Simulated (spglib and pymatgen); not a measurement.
## Pt₃Rh in I4/mmm

Space group I4/mmm (No. 139); a = b = 3.9120 Å, c = 7.8569 Å, α = β = γ = 90.00°

```
atom  site  symmetry       x       y       z
----  ----  --------  ------  ------  ------
Rh      2a     4/mmm  0.0000  0.0000  0.0000
Pt      4d      -4m2  0.0000  0.5000  0.2500
Pt      2b     4/mmm  0.0000  0.0000  0.5000
```

Expand the sites to the full conventional cell.

8 atoms, in fractional coordinates:

```json
[
 {"atom": "Rh", "x": "0.0000", "y": "0.0000", "z": "0.0000"},
 {"atom": "Rh", "x": "0.5000", "y": "0.5000", "z": "0.5000"},
 {"atom": "Pt", "x": "0.0000", "y": "0.5000", "z": "0.2500"},
 {"atom": "Pt", "x": "0.0000", "y": "0.5000", "z": "0.7500"},
 {"atom": "Pt", "x": "0.5000", "y": "0.0000", "z": "0.2500"},
 {"atom": "Pt", "x": "0.5000", "y": "0.0000", "z": "0.7500"},
 {"atom": "Pt", "x": "0.0000", "y": "0.0000", "z": "0.5000"},
 {"atom": "Pt", "x": "0.5000", "y": "0.5000", "z": "0.0000"}
]
```

The structure is the DFT-relaxed one (GGA, GGA+U or r2SCAN) of Materials Project entry mp-974616. Analysis: spglib and pymatgen, 0.01 Å.
